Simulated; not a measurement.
Molecule: AlH2, net charge 0, doublet state. SMILES: [AlH2]
Coordinates optimised at B3LYP-D3(BJ)/def2-TZVP:
```xyz
3

Al     0.0874     0.0163     0.0646
H     -0.3521    -1.4588    -0.3706
H     -0.7845     1.2463    -0.4697
```
Charge 0, spin multiplicity 2.

Property: vertical ionisation energy (to the singlet state of charge +1; each state is the SCF solution reached for its spin), in eV. Valence correlation only, unless marked. UHF or UKS for open shells. Spin-orbit coupling is left out. Non-relativistic. Basis-set limits of correlation are two-point, X^-3; Hartree-Fock from the larger set.

```json
[
 {"level": "SVWN5/def2-TZVPD", "program": "unnamed code", "vertical ionisation energy (eV)": "[?]"},
 {"level": "SCS-MP2/def2-SVPD", "program": "unnamed code", "vertical ionisation energy (eV)": "7.75"},
 {"level": "CCSD/def2-SVPD", "program": "unnamed code", "vertical ionisation energy (eV)": "7.79"},
 {"level": "CCSD/aug-cc-pV(T+d)Z", "program": "unnamed code", "vertical ionisation energy (eV)": "[?]"},
 {"level": "CCSD(T)/CBS(aug-cc-pV(T+d)Z,aug-cc-pV(Q+d)Z)", "program": "unnamed code", "vertical ionisation energy (eV)": "7.87"}
]
```

Q: Fill in the missing entries.

A: 
- SVWN5/def2-TZVPD, vertical ionisation energy (eV): 7.90
- CCSD/aug-cc-pV(T+d)Z, vertical ionisation energy (eV): 7.84
